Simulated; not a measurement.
## H-SnSn-H chair monolayer in a perpendicular field

What dipole does a perpendicular field induce in the H-SnSn-H chair monolayer, and does the gap follow? A positive field points along +c.

Main program and level: unnamed code; plane-wave DFT, PBE-D3(BJ), built-in PAW.

### Step 1. The structure

The cell holds 4 atoms: 2 H and 2 Sn. Cell: a = 4.587 Å, b = 4.587 Å, c = 39.627 Å, α = 90.0°, β = 90.0°, γ = 120.0°. Vacuum lies along c.

### Step 2. Relaxation

The starting cell is a guess, so the in-plane lattice and the atoms are relaxed first, with the slab cut off from its images along the normal.

Input file input.yaml:

```yaml
crystal:
  lattice:
    - [4.587, 0.0, 0.0]
    - [-2.2935, 3.9724585272, 0.0]
    - [0.0, 0.0, 39.6266666666]
  atoms:
    - { symbol: H, position: [0.6666666667, 0.3333333333, 0.4454071332] }
    - { symbol: Sn, position: [0.6666666667, 0.3333333333, 0.488307537] }
    - { symbol: Sn, position: [0.3333333333, 0.6666666667, 0.511692463] }
    - { symbol: H, position: [0.3333333333, 0.6666666667, 0.5545928668] }
  periodic: [true, true, false]
kpoints:
  mp_grid: { grid: [12, 12, 1] }
hamiltonian:
  xc: pbe
  dispersion: d3bj
scf:
  occupations: { method: fermi_dirac, width: 0.05 }
  convergence: { dr2_threshold: 1.0e-09 }
relax:
  f_tol: 0.004
  max_steps: 90
  cell: {}
output:
  write_potential: true
  write_density: true
  volumetric_format: npy
```

On the command line:

```sh
$ dft run input.yaml --threads 2 --pin off --max-ram 3072MiB --backend cpu --events-out ev --progress --plain --runs-dir out
```

Numbers of over 12 decimals in the logs are rounded to 6 here.

Output:

```text
Warning: relax.cell: scf.convergence.dr2_threshold = 1e-9 eV is looser than the 1.94881080224e-10 eV advised for a relaxation that steers and ends on the stress (1e-10 eV for each atom of the cell: 4, times the square of relax.cell.stress_2d_tol = 0.05 N/m over 14.3 Å (the atoms' height at the walk's start and 5 Å past either face), 3.490e-2 GPa, over a crystal's default 0.05). What an SCF threshold leaves in a stress goes as its square root, and in the free energy as the threshold itself, and one threshold admits the most on a small cell: [figures from the program's tests cut] Set scf.convergence.dr2_threshold to 1.94881080224e-10 eV or tighter. [rest of the remark cut]
Engine: dft, x86_64-unknown-linux-gnu
Pseudopotentials: kind: paw
Pseudopotential: H, paw, valence charge 1, recommended cutoff 420 eV (normal), H.paw
Pseudopotential: Sn, paw, valence charge 14, recommended cutoff 420 eV (normal), Sn.paw
Functional definition: PBE
  parameter kappa = 0.804
  parameter beta = 0.066725
  exchange = pbe_x(kappa = kappa, mu = beta*pi^2/3)
  correlation = pbe_c(beta = beta)
Crystal: 4 atoms, lattice volume = 722.064 Å³
Basis set: ecut = 420 eV, 14191 PW (Γ), exchange–correlation on 64×64×540 points (8 copies of the dense FFT grid, shifted against one another)
Bands: 19, of which v1, the nominal top of the filled ones, is band 15 counted from 1 (14 counted from 0)
Symmetry: 12 space group operations
Space group: P-3m1 (ITA 164), of the structure as read, at distance tolerance 9.0e-5 Å
k-points: 19 of 144
Non-local potential: H, projectors of the file, l = 0: 2, l = 1: 1
Non-local potential: Sn, projectors of the file, l = 0: 2, l = 1: 2, l = 2: 2, l = 3: 2
PAW form: soft (Blöchl's): semilocal exchange-correlation on the pseudo side does not see the compensation charge
PAW one-centre angular grid: H, 110 points (default); XC on 64 Gauss nodes
PAW one-centre angular grid: Sn, 590 points (default); XC on 64 Gauss nodes
Initial density: superposition of atomic densities (neutral atoms: chi_scale 0, normalization atom), corrected by the library's trained network
Initial wavefunctions: pseudopotential atomic-orbital guess
Functional: x = pbe(κ = 0.804, μ = 0.219515), c = pbe(β = 0.066725)
SCF iter   1: F=—  HF=-12079.648123 eV  |F-HF|=—  |Δ(HF+E_count)|=         —  Δρ=5.87e-4  dr2=4.68e-3  ethr=1.77e-3  ⟨swp⟩=12.2  Hψ=2797  notcnv=0
preconditioner: auto → Resta (q_TF=auto, 1.606 Å⁻¹)  ε∞=1.3  [insulator: Δε(μ)=0.801 eV  Ē_g=7.936 eV  σ=0.050 eV  W_gap=1.00  n_scr=38 (ndim 8)  ℏωp=4.4 eV  f_vac=0.840  D(μ)=0.00/eV (n_scr^D=0)  ε∞_Penn≈1.3  vacuum switching on, ρ_ref=4.6e-3 e/Å³]
SCF iter   2: F=—  HF=-12079.647112 eV  |F-HF|=—  |Δ(HF+E_count)|=   1.01e-3  Δρ=1.91e-4  dr2=4.75e-4  ethr=1.56e-5  ⟨swp⟩=3.4  Hψ=992  notcnv=0
SCF iter   3: F=—  HF=-12079.647424 eV  |F-HF|=—  |Δ(HF+E_count)|=   3.12e-4  Δρ=6.21e-5  dr2=5.03e-5  ethr=1.58e-6  ⟨swp⟩=3.5  Hψ=769  notcnv=0
SCF iter   4: F=—  HF=-12079.647531 eV  |F-HF|=—  |Δ(HF+E_count)|=   1.07e-4  Δρ=1.83e-5  dr2=4.30e-6  ethr=1.68e-7  ⟨swp⟩=3.5  Hψ=742  notcnv=0
SCF iter   5: F=—  HF=-12079.647538 eV  |F-HF|=—  |Δ(HF+E_count)|=   7.50e-6  Δρ=6.04e-6  dr2=2.56e-7  ethr=1.43e-8  ⟨swp⟩=3.2  Hψ=717  notcnv=0
SCF iter   6: F=—  HF=-12079.647567 eV  |F-HF|=—  |Δ(HF+E_count)|=   2.87e-5  Δρ=9.81e-7  dr2=7.59e-9  ethr=8.54e-10  ⟨swp⟩=3.0  Hψ=756  notcnv=0
SCF iter   7: F=-12079.647567 eV  HF=-12079.647567 eV  |F-HF|=3.31e-10  |Δ(HF+E_count)|=   4.21e-8  Δρ=1.80e-7  dr2=2.08e-10  ethr=3.33e-12  ⟨swp⟩=12.6  Hψ=2780  notcnv=0
SCF 1 converged in 7 iterations: F = -12079.647567 eV  dr2 = 2.08e-10
  greatest PAW one-centre occupation: 0.990 electrons in one spin orbital (limit 2), on the Sn atom at site 2 (counted from 0), in its partial waves of l = 2
relax step   1: F+E_penalty+E_count = -12079.64756677 eV  Δ(F+E_penalty+E_count) = +0.000e0 eV  max|allowed force component| = 5.748e-1 eV/Å  Δτ_max = 0.0000 Å  P = +0.565 N/m  Ω = 722.064 Å³  fix = [c, alpha, beta]  reactions: c +0.000 N/m  (7 SCF iters, accepted)
Crystal: 4 atoms, lattice volume = 737.597 Å³
Basis set: ecut = 420 eV, 14443 PW (Γ), exchange–correlation on 64×64×540 points (8 copies of the dense FFT grid, shifted against one another)
Initial density: handed on by an earlier stage of this run
Initial wavefunctions: those handed on with the density
iter 1 solved again at ethr=1.84e-4 eV; its pass at ethr=3.10e-3 eV (dr2=5.51e-2 eV) is discarded
SCF iter   1: F=—  HF=-12079.626826 eV  |F-HF|=—  |Δ(HF+E_count)|=         —  Δρ=3.21e-3  dr2=5.45e-2  ethr=1.84e-4  ⟨swp⟩=2.5  Hψ=3100  notcnv=0
preconditioner: auto → Resta (q_TF=auto, 1.600 Å⁻¹)  ε∞=1.3  [insulator: Δε(μ)=0.536 eV  Ē_g=7.975 eV  σ=0.050 eV  W_gap=0.99  n_scr=50 (ndim 8)  ℏωp=4.3 eV  f_vac=0.850  D(μ)=0.00/eV (n_scr^D=0)  ε∞_Penn≈1.3  vacuum switching on, ρ_ref=4.6e-3 e/Å³]
SCF iter   2: F=—  HF=-12079.613818 eV  |F-HF|=—  |Δ(HF+E_count)|=   1.30e-2  Δρ=1.67e-3  dr2=1.10e-2  ethr=1.82e-4  ⟨swp⟩=3.1  Hψ=532  notcnv=0
SCF iter   3: F=—  HF=-12079.611580 eV  |F-HF|=—  |Δ(HF+E_count)|=   2.24e-3  Δρ=1.88e-4  dr2=6.51e-4  ethr=3.67e-5  ⟨swp⟩=2.2  Hψ=520  notcnv=0
SCF iter   4: F=—  HF=-12079.611372 eV  |F-HF|=—  |Δ(HF+E_count)|=   2.09e-4  Δρ=4.51e-5  dr2=1.19e-5  ethr=2.17e-6  ⟨swp⟩=3.3  Hψ=732  notcnv=0
SCF iter   5: F=—  HF=-12079.611357 eV  |F-HF|=—  |Δ(HF+E_count)|=   1.46e-5  Δρ=8.91e-6  dr2=3.53e-7  ethr=3.97e-8  ⟨swp⟩=3.1  Hψ=740  notcnv=0
SCF iter   6: F=—  HF=-12079.611385 eV  |F-HF|=—  |Δ(HF+E_count)|=   2.77e-5  Δρ=2.00e-6  dr2=2.07e-8  ethr=1.18e-9  ⟨swp⟩=2.8  Hψ=716  notcnv=0
SCF iter   7: F=—  HF=-12079.611385 eV  |F-HF|=—  |Δ(HF+E_count)|=   2.71e-8  Δρ=6.71e-7  dr2=2.94e-9  ethr=6.89e-11  ⟨swp⟩=3.0  Hψ=753  notcnv=0
SCF iter   8: F=-12079.611385 eV  HF=-12079.611385 eV  |F-HF|=1.09e-10  |Δ(HF+E_count)|=   1.12e-9  Δρ=7.35e-8  dr2=3.80e-11  ethr=3.33e-12  ⟨swp⟩=12.1  Hψ=2669  notcnv=0
SCF 2 converged in 8 iterations: F = -12079.611385 eV  dr2 = 3.80e-11
relax step   2: F+E_penalty+E_count = -12079.61138476 eV  Δ(F+E_penalty+E_count) = +3.618e-2 eV  max|allowed force component| = 7.488e-1 eV/Å  Δτ_max = 0.1256 Å  P = +1.233 N/m  Ω = 737.597 Å³  energy of the carried Pulay correction = -8.106e-4 eV  fix = [c, alpha, beta]  (8 SCF iters, rejected (line search))
Crystal: 4 atoms, lattice volume = 736.063 Å³
iter 1 solved again at ethr=1.08e-4 eV; its pass at ethr=3.10e-3 eV (dr2=3.24e-2 eV) is discarded
SCF iter   1: F=—  HF=-12079.685945 eV  |F-HF|=—  |Δ(HF+E_count)|=         —  Δρ=2.45e-3  dr2=3.20e-2  ethr=1.08e-4  ⟨swp⟩=2.4  Hψ=2917  notcnv=0
preconditioner: auto → Resta (q_TF=auto, 1.601 Å⁻¹)  ε∞=1.3  [insulator: Δε(μ)=0.635 eV  Ē_g=7.860 eV  σ=0.050 eV  W_gap=1.00  n_scr=50 (ndim 8)  ℏωp=4.3 eV  f_vac=0.841  D(μ)=0.00/eV (n_scr^D=0)  ε∞_Penn≈1.3  vacuum switching on, ρ_ref=4.5e-3 e/Å³]
SCF iter   2: F=—  HF=-12079.677091 eV  |F-HF|=—  |Δ(HF+E_count)|=   8.85e-3  Δρ=1.18e-3  dr2=5.34e-3  ethr=1.07e-4  ⟨swp⟩=2.4  Hψ=550  notcnv=0
SCF iter   3: F=—  HF=-12079.675748 eV  |F-HF|=—  |Δ(HF+E_count)|=   1.34e-3  Δρ=1.26e-4  dr2=1.55e-4  ethr=1.78e-5  ⟨swp⟩=2.5  Hψ=540  notcnv=0
SCF iter   4: F=—  HF=-12079.675719 eV  |F-HF|=—  |Δ(HF+E_count)|=   2.83e-5  Δρ=3.47e-5  dr2=7.36e-6  ethr=5.17e-7  ⟨swp⟩=2.7  Hψ=686  notcnv=0
SCF iter   5: F=—  HF=-12079.675747 eV  |F-HF|=—  |Δ(HF+E_count)|=   2.78e-5  Δρ=7.02e-6  dr2=4.38e-7  ethr=2.45e-8  ⟨swp⟩=3.2  Hψ=749  notcnv=0
SCF iter   6: F=—  HF=-12079.675774 eV  |F-HF|=—  |Δ(HF+E_count)|=   2.69e-5  Δρ=1.81e-6  dr2=1.87e-8  ethr=1.46e-9  ⟨swp⟩=3.5  Hψ=749  notcnv=0
SCF iter   7: F=—  HF=-12079.675774 eV  |F-HF|=—  |Δ(HF+E_count)|=   2.27e-8  Δρ=4.30e-7  dr2=1.12e-9  ethr=6.22e-11  ⟨swp⟩=2.8  Hψ=715  notcnv=0
SCF iter   8: F=-12079.675774 eV  HF=-12079.675774 eV  |F-HF|=1.82e-11  |Δ(HF+E_count)|=   1.63e-9  Δρ=8.05e-8  dr2=5.92e-11  ethr=3.33e-12  ⟨swp⟩=11.6  Hψ=2561  notcnv=0
SCF 3 converged in 8 iterations: F = -12079.675774 eV  dr2 = 5.92e-11
relax step   3: F+E_penalty+E_count = -12079.67577405 eV  Δ(F+E_penalty+E_count) = -2.821e-2 eV  max|allowed force component| = 1.080e-1 eV/Å  Δτ_max = 0.0424 Å  P = +0.486 N/m  Ω = 736.063 Å³  energy of the carried Pulay correction = -7.313e-4 eV  fix = [c, alpha, beta]  reactions: c +0.000 N/m  (8 SCF iters, accepted)
[...]
relax step   4: F+E_penalty+E_count = -12079.67909236 eV  Δ(F+E_penalty+E_count) = -3.318e-3 eV  max|allowed force component| = 7.613e-2 eV/Å  Δτ_max = 0.0023 Å  P = +0.275 N/m  Ω = 742.623 Å³  energy of the carried Pulay correction = -1.069e-3 eV  fix = [c, alpha, beta]  reactions: c +0.000 N/m  (6 SCF iters, accepted)
[...]
relax step   5: F+E_penalty+E_count = -12079.68041797 eV  Δ(F+E_penalty+E_count) = -1.326e-3 eV  max|allowed force component| = 1.903e-2 eV/Å  Δτ_max = 0.0013 Å  P = -0.030 N/m  Ω = 751.470 Å³  energy of the carried Pulay correction = -1.520e-3 eV  fix = [c, alpha, beta]  reactions: c -0.000 N/m  (6 SCF iters, accepted)
[...]
relax step   6: F+E_penalty+E_count = -12079.68048384 eV  Δ(F+E_penalty+E_count) = -6.587e-5 eV  max|allowed force component| = 7.760e-3 eV/Å  Δτ_max = 0.0049 Å  P = +0.004 N/m  Ω = 751.518 Å³  energy of the carried Pulay correction = -1.523e-3 eV  fix = [c, alpha, beta]  reactions: c +0.000 N/m  (6 SCF iters, accepted)
[...]
relax step   7: F+E_penalty+E_count = -12079.68050826 eV  Δ(F+E_penalty+E_count) = -2.442e-5 eV  max|allowed force component| = 2.239e-4 eV/Å  Δτ_max = 0.0015 Å  P = -0.001 N/m  Ω = 751.321 Å³  energy of the carried Pulay correction = -1.513e-3 eV  fix = [c, alpha, beta]  reactions: c -0.000 N/m  (5 SCF iters, accepted)
Initial wavefunctions: pseudopotential atomic-orbital guess (no wavefunctions were taken with the density)
iter 1 solved again at ethr=2.41e-7 eV; its pass at ethr=3.10e-3 eV (dr2=7.24e-5 eV) is discarded
SCF iter   1: F=—  HF=-12079.680619 eV  |F-HF|=—  |Δ(HF+E_count)|=         —  Δρ=4.54e-5  dr2=8.95e-7  ethr=2.41e-7  ⟨swp⟩=6.1  Hψ=4300  notcnv=0
preconditioner: auto → Resta (q_TF=auto, 1.595 Å⁻¹)  ε∞=1.3  [insulator: Δε(μ)=0.523 eV  Ē_g=7.808 eV  σ=0.050 eV  W_gap=0.99  n_scr=50 (ndim 8)  ℏωp=4.3 eV  f_vac=0.844  D(μ)=0.00/eV (n_scr^D=0)  ε∞_Penn≈1.3  vacuum switching on, ρ_ref=4.4e-3 e/Å³]
SCF iter   2: F=—  HF=-12079.681631 eV  |F-HF|=—  |Δ(HF+E_count)|=   1.01e-3  Δρ=2.26e-5  dr2=2.11e-7  ethr=2.98e-9  ⟨swp⟩=3.1  Hψ=726  notcnv=0
SCF iter   3: F=—  HF=-12079.682092 eV  |F-HF|=—  |Δ(HF+E_count)|=   4.62e-4  Δρ=3.72e-6  dr2=1.68e-8  ethr=7.03e-10  ⟨swp⟩=3.4  Hψ=606  notcnv=0
SCF iter   4: F=-12079.682122 eV  HF=-12079.682122 eV  |F-HF|=1.05e-7  |Δ(HF+E_count)|=   2.94e-5  Δρ=3.32e-7  dr2=6.34e-10  ethr=3.33e-12  ⟨swp⟩=26.4  Hψ=3874  notcnv=0
SCF 8 converged in 4 iterations: F = -12079.682122 eV  dr2 = 6.34e-10
  Residual-converged pass: ⟨swp⟩=1.1  Hψ=438  notcnv=0  max |occ|·‖R‖ = 7.1e-9 eV (tolerance 1.0e-8 eV)  dr2=6.34e-10  dr2_onsite=1.19e-11  max |Δocc| = 6.6e-15
relax step   8: F+E_penalty+E_count = -12079.68212194 eV  Δ(F+E_penalty+E_count) = -1.614e-3 eV  max|allowed force component| = 4.988e-4 eV/Å  Δτ_max = 0.0000 Å  P = +0.004 N/m  Ω = 751.321 Å³  fix = [c, alpha, beta]  reactions: c +0.000 N/m  stress off target by 4.06e-3 N/m on what of the cell is left free  SCF on the basis re-selected at this cell (its energy is not comparable with the rows above)  (4 SCF iters)
basis re-selected at this cell: Δ(F+E_penalty+E_count) = -1.614e-3 eV, ΔP = +0.005 N/m vs the last step (what re-selecting the basis moved, of the pressure what is left beyond the Pulay correction that the steps carried, after the strain that the cell walked since its last selection, with what the two solves' SCF thresholds leave and, on support functions, any second-order correction that the steps lacked; it is no m [...]
WARN: The output density's exchange-correlation potential varies sharply where the density is thin. Do not read a vacuum level from v_tot or v_xc, or from such a field of the output density. On a cell that repeats whose density bears no net charge and no dipole along the vacuum's axis use v_es (v_loc + v_h of the components); under efield.dipole_correction with no amplitude use v_es + v_field, which holds any externa [...]
SCF converged after 4 iterations
Free energy (F): -12079.682122 eV
Harris-Foulkes:  -12079.682122 eV  (|F-HF|=1.05e-7)
Internal energy: -12079.682046 eV  (E = F + TS)
E sigma→0 (E₀):  -12079.682084 eV
Entropy (-TS):   -0.000076 eV (-0.019 meV/atom)
Fermi energy:    -4.673537 eV
--- Per-component energies (eV) ---
  E_band       = -607.271492
  E_kinetic    = 399.561919
  E_local      = -40737.711693  (includes V_loc(G=0)·N_el)
  E_nonlocal   = -60.549708
  E_hartree    = 20361.731666
  E_xc         = -779.915162
  E_vxc        = -211.528699  (∫ρ·V_xc dr)
  E_paw        = -8278.973775  (= ΣΔE_a)
  E_vpaw       = -720.506563  (= ΣTr[D̂ρ^β])
  E_aug_tail   = -0.002263  (compensation charges beyond the density's cutoff)
  E_ewald      = 17016.514887
  E_disp       = -0.337918  (pairwise vdW)
  E_smearing   = -0.000076  (= −TS)
  E_closure    = -0.000000  (closes the sum)
  Σ components = -12079.682122   (vs F -12079.682122, Δ=0.00e0)
--- Forces (eV/Å), atoms counted from 1 ---
  atom   1  H     -0.00000000    -0.00000000     0.00036540
  atom   2  Sn     0.00000000     0.00000000    -0.00049881
  atom   3  Sn     0.00000000    -0.00000000     0.00049881
  atom   4  H      0.00000000     0.00000000    -0.00036540
  max |Σ_I F_I| component: 1.08e-19 eV/Å
--- 2D stress c σ (N/m, compression-positive) ---
        0.004058       0.000000       0.000000
        0.000000       0.004058      -0.000000
        0.000000      -0.000000       0.000000
  P = ½ c Tr σ = 0.0041 N/m
--- Band table (eV; the first three rows and the last of 19) ---
  k-point 0: bands = [... 11 lower, -10.2869, -7.1545, -4.9581, -4.9581, -4.4353, -1.5122, -1.5122, -1.4268]
  k-point 1: bands = [... 11 lower, -10.3058, -7.1646, -5.7455, -5.0816, -3.6855, -1.6018, -1.3933, -1.3022]
  k-point 2: bands = [... 11 lower, -10.3829, -7.2001, -6.6300, -5.3681, -3.1206, -1.4653, -1.2835, -0.7771]
  k-point 18: bands = [... 11 lower, -12.1655, -7.5882, -7.5882, -7.4270, -1.0923, -1.0923, -0.9670, 0.4588]
  the weakly bound empty levels are not read free of the cell's end (no_gap_told)
--- Relaxed structure (7 steps of the walk, 6 accepted, 1 SCFs on fresh bases) ---
  F+E_penalty+E_count = -12079.68212194 eV   max|allowed force component| = 4.988e-4 eV/Å   (the final SCF, on the basis selected at the relaxed cell)
  cell:  # Å, volume = 751.3215 Å³
    - [4.679008, 0.0, 0]
    - [-2.339504, 4.052140, 0]
    - [0, 0, 39.6266666666]
  atoms:
    - { symbol: H, position: [0.666667, 0.333333, 0.445687] }
    - { symbol: Sn, position: [0.666667, 0.333333, 0.489480] }
    - { symbol: Sn, position: [0.333333, 0.666667, 0.510520] }
    - { symbol: H, position: [0.333333, 0.666667, 0.554313] }
```

The job ended after 38 s (2 threads of Intel Xeon Platinum 8559C (Emerald Rapids), shared host; peak memory 0.95 GiB; 73 s of CPU time).

The steps of the relaxation:

| step | energy less that of the first step (eV) | largest force component (eV/Å) | volume (Å³) |
| --- | --- | --- | --- |
| 1 | 0.0000 | 0.5748 | 722.06 |
| 2 | 0.0362 | 0.7488 | 737.60 |
| 3 | -0.0282 | 0.1080 | 736.06 |
| 4 | -0.0315 | 0.0761 | 742.62 |
| 5 | -0.0329 | 0.0190 | 751.47 |
| 6 | -0.0329 | 0.0078 | 751.52 |
| 7 | -0.0329 | 0.0002 | 751.32 |
| 8* | -0.0346 | 0.0005 | 751.32 |

Relaxation steps marked * repeat the geometry before them on a plane-wave basis chosen anew for their cell, so energy and pressure can jump there. Relaxation step 2 was tried and not accepted.

Forces are held to the 12 operations that the run works with; a distortion that breaks them can't arise in this run.

| cell as run | before | after | change |
| --- | --- | --- | --- |
| a (Å) | 4.587 | 4.679 | +2.0 % |
| b (Å) | 4.587 | 4.679 | +2.0 % |

The atoms that moved most (Å, along periodic axes as changes of fractional coordinates times the final cell, across vacuum about the mean position):

| atom | dx | dy | dz | length |
| --- | --- | --- | --- | --- |
| Sn2 | 0.000 | 0.000 | 0.046 | 0.046 |
| Sn3 | 0.000 | 0.000 | -0.046 | 0.046 |
| H4 | 0.000 | 0.000 | -0.011 | 0.011 |
| H1 | 0.000 | 0.000 | 0.011 | 0.011 |

Final coordinates:

```xyz
4
Lattice="4.6790 0.0000 0.0000 -2.3395 4.0521 0.0000 0.0000 0.0000 39.6267" Properties=species:S:1:pos:R:3
H     2.3395    1.3507   17.6611
Sn    2.3395    1.3507   19.3965
Sn    0.0000    2.7014   20.2302
H     0.0000    2.7014   21.9656
```

The lattice constant a goes from 4.587 to 4.679 Å.

(Part 1 of 2 ends here.)

[Logs are printed without paths, hosts, clocks, repeated set-up lines and the standing remarks that a program may print on its own settings, such as how far it seeks lower states.]

[Hosts, paths, dates, database ids (printed as entryN), source tags and the programs' standing remarks are cut or masked in the printed files.]

[Maps of the electrostatic potential energy from the program leave out the sawtooth potential of an applied field or a dipole correction, so their vacuum need not be flat; planar profiles and work functions include it.]
